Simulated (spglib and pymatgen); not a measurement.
**Sr2GdReO6 in Fm-3m**

```cif
data_Gd4O24Re4Sr8
_chemical_formula_sum 'Sr8 Gd4 Re4 O24'
_space_group_name_H-M_alt 'Fm-3m'
_space_group_IT_number 225
_space_group_name_Hall '-F 4 2 3'
_cell_length_a 8.40786
_cell_length_b 8.40786
_cell_length_c 8.40786
_cell_angle_alpha 90.000
_cell_angle_beta 90.000
_cell_angle_gamma 90.000
loop_
_atom_site_label
_atom_site_type_symbol
_atom_site_symmetry_multiplicity
_atom_site_Wyckoff_symbol
_atom_site_fract_x
_atom_site_fract_y
_atom_site_fract_z
_atom_site_occupancy
Sr1 Sr 8 c 0.25000 0.25000 0.25000 1
Gd1 Gd 4 b 0.50000 0.50000 0.50000 1
Re1 Re 4 a 0.00000 0.00000 0.00000 1
O1 O 24 e 0.00000 0.00000 0.23407 1
```

Problem. Do the factor-group analysis of the Γ-point phonons.

Solution. Point group m-3m, 10 atoms in the primitive cell, 30 modes. Γ = A1g + Eg + T1g + 2T2g + 5T1u + T2u. Acoustic: T1u. IR active: 4T1u. Raman active: A1g + Eg + 2T2g. Silent: T1g + T2u. (Labels as in phonopy's character tables, standard setting.)

Structure: Materials Project mp-13936, relaxed with DFT. Analysis: spglib and pymatgen, 0.01 Å.
